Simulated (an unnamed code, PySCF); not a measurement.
Molecule: Na₃, net charge 0, doublet state. It need not be the lowest isomer of its formula. SMILES: [Na][Na][Na]
Geometry: optimised at B3LYP-D3(BJ)/def2-TZVP (unnamed code).
Markedly spin-contaminated UHF reference, which strains HF, MP2 and, less, CCSD(T): [Na][Na][Na]. High T1 diagnostic, so coupled cluster is less sure: [Na][Na][Na].

Property: enthalpy of formation at 298 K (from the atomisation energy, B3LYP-D3(BJ)/def2-TZVP harmonic zero-point and thermal terms from PySCF, and the atoms' enthalpies of formation in the G2/97 table; no spin-orbit terms, and no core term in the frozen-core levels), in kJ/mol. Cores are frozen in the correlated levels unless marked. Open shells are spin-unrestricted. No spin-orbit coupling. No relativistic terms. FCI takes restricted orbitals. The coupled-cluster limit lacks core correlation, which all-electron functionals hold. CBS marks a two-point X^-3 extrapolation of the correlation energy; Hartree-Fock from the larger set. [CCSD(T)-MP2]/basis is that difference in the basis named.

```
level                                                                 program  enthalpy of formation at 298 K (kJ/mol)  minus last row
-------------------------------------------------------------  --------------  ---------------------------------------  --------------
SVWN5/def2-TZVPD                                                      unnamed                                    195.0           -28.8
PBE-D4/def2-TZVPD                                             unnamed + dftd4                                    207.4           -16.4
revPBE/def2-TZVPD                                                     unnamed                                    217.5            -6.3
B3LYP-D4/def2-TZVPD                                           unnamed + dftd4                                    220.7            -3.1
PBE0-D3(BJ)/def2-TZVP                                         unnamed + dftd3                                    216.3            -7.5
PBE0-D4/def2-TZVP                                             unnamed + dftd4                                    218.4            -5.4
PBE0/def2-TZVP                                                        unnamed                                    221.0            -2.8
HSE06-D4/def2-TZVPD                                           unnamed + dftd4                                    217.0            -6.8
wB97X-V/def2-TZVPD                                                    unnamed                                    229.7             5.9
B2PLYP-D3(BJ)/def2-TZVPD                                      unnamed + dftd3                                    227.0             3.2
MP2/def2-TZVPP                                                        unnamed                                    265.3            41.5
MP2/def2-QZVPP                                                        unnamed                                    260.7            36.9
SCS-MP2/6-31G*                                                        unnamed                                    264.0            40.2
CCSD/def2-QZVPP                                                       unnamed                                    228.3             4.5
CCSD(T)/def2-SVPD                                                     unnamed                                    231.6             7.8
CCSD(T)/def2-TZVPP                                                    unnamed                                    229.0             5.2
CCSD(T)/def2-QZVPPD                                                   unnamed                                    225.9             2.1
FCI/STO-3G                                                            unnamed                                    200.8           -23.0
RI-MP2/CBS(def2-TZVPP,def2-QZVPP)+[CCSD(T)-MP2]/def2-SVP              unnamed                                    221.3            -2.5
RI-MP2/CBS(def2-TZVPPD,def2-QZVPPD)+[CCSD(T)-MP2]/def2-TZVPPD         unnamed                                    221.1            -2.7
CCSD(T)/CBS(def2-TZVPPD,def2-QZVPPD)                                  unnamed                                    223.8             0.0
```
